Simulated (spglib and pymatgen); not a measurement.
**Tm₂MgSe₄: a form to analyse**

A powder of Tm2MgSe4 is cubic.

Simulated powder pattern, Cu Kα, λ = 1.54184 Å (kinematic, ideal powder, no thermal factors, no anomalous dispersion; the 18 strongest lines at most, above 1 %, up to 2θ = 90°):

```csv
2θ (°),I/Imax (%)
13.34,66
25.69,54
31.11,100
33.98,13
40.77,28
44.57,86
46.73,19
52.16,8.2
55.35,26
57.21,11
61.99,13
64.87,14
70.98,8.6
73.69,33
75.29,6.3
79.51,7.0
82.12,28
87.81,8.4
```

Question: Index the lines and give the lattice centring and cell parameters.

Answer: With 1/d² = (h² + k² + l²)/a², the values of sin²θ stand in the ratios 3 : 11 : 16 : 19 : 27 : 32 : 35 : 43 : 48 : 51 : 59 : 64 : 75 : 80 : 83 : 91 : 96 : 107. Centring F, a = b = c = 11.499 Å, α = β = γ = 90.00°. Lines: 13.34° (111), 25.69° (311), 31.11° (400), 33.98° (331), 40.77° (511)+(333), 44.57° (440), 46.73° (531), 52.16° (533), 55.35° (444), 57.21° (551)+(711), 61.99° (553)+(731), 64.87° (800), 70.98° (751)+(555), 73.69° (840), 75.29° (911)+(753), 79.51° (931), 82.12° (844), 87.81° (951)+(773). The structure behind the pattern has space group Fd-3m, origin choice 1 (No. 227); the lines alone need not fix it.

The structure is the DFT-relaxed one (GGA, GGA+U or r2SCAN) of Materials Project entry mp-15802. Analysis: spglib and pymatgen, 0.01 Å.
